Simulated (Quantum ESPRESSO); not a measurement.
Quantum ESPRESSO 7.5, DFT, PBE, plane waves, SSSP 1.1.2 efficiency PBE: bcc Fe with 1 Cu on Fe sites, atoms displaced (Fe7Cu), unrelaxed at the host's lattice constant, 8 atoms, spin-polarised from a ferromagnetic start (nspin = 2, starting_magnetization 0.3 on Fe). Basis and mesh were picked for this test and aren't claimed converged.

```yaml
cell: 4.96, 4.96, 4.96 Å; 109.5, 109.5, 109.5°
distance_to_the_nearest_atom: 2.42 to 2.46 Å
task: scf
k mesh: 3×3×3
ecutwfc: 45 Ry
ecutrho: 360 Ry
occupations: smearing
smearing: mv
degauss: 0.02 Ry
conv_thr: 8e-09 Ry
tprnfor: true
tstress: false
k-point pools (-nk): 8
diagonalization: david (default)
k-points computed (for each spin): 14
bands: 79
electrons: 131
G-vectors of the density: 73093
FFT grid: 60×60×60
```

One run each.

All on 8 ranks. Base settings, kept where nothing else is said: mixing_mode = plain (default), mixing_beta = 0.7 (default), mixing_ndim = 8 (default). The settings tried:
- mixing_beta = 0.1
- mixing_beta = 0.4
- mixing_mode = local-TF
- mixing_mode = local-TF, mixing_beta = 0.4
- mixing_mode = TF, mixing_beta = 0.2
- mixing_mode = local-TF, mixing_beta = 0.1
- mixing_ndim = 2
- mixing_mode = TF, mixing_beta = 0.1
- mixing_mode = TF, mixing_beta = 1
- mixing_mode = TF, mixing_beta = 0.4
- mixing_mode = TF
- the base settings
- mixing_beta = 1
- mixing_beta = 0.2
- mixing_mode = local-TF, mixing_beta = 0.2

Problem. Predict which of these converge in the fewest SCF iterations.

Solution. Fewest SCF iterations, with those close behind: mixing_mode = local-TF (16); mixing_mode = local-TF, mixing_beta = 0.4 (18); mixing_mode = TF (19). Most among those that reach the base run's result: mixing_mode = local-TF, mixing_beta = 0.1 (54). No convergence: mixing_ndim = 2 (not converged after the 100 iterations allowed).

```tsv
setting	SCF iterations	end
mixing_mode = local-TF	16	converged
mixing_mode = local-TF, mixing_beta = 0.4	18	converged
mixing_mode = TF	19	converged
mixing_mode = TF, mixing_beta = 0.4	20	converged
mixing_mode = TF, mixing_beta = 1	24	converged
mixing_mode = TF, mixing_beta = 0.2	25	converged
mixing_beta = 0.4	28	converged
mixing_beta = 0.2	30	converged
mixing_mode = TF, mixing_beta = 0.1	33	converged
the base settings	35	converged
mixing_beta = 0.1	35	converged
mixing_mode = local-TF, mixing_beta = 0.2	37	converged
mixing_beta = 1	46	converged
mixing_mode = local-TF, mixing_beta = 0.1	54	converged
mixing_ndim = 2	100	not converged
```

2 planned settings were not run, for want of time.
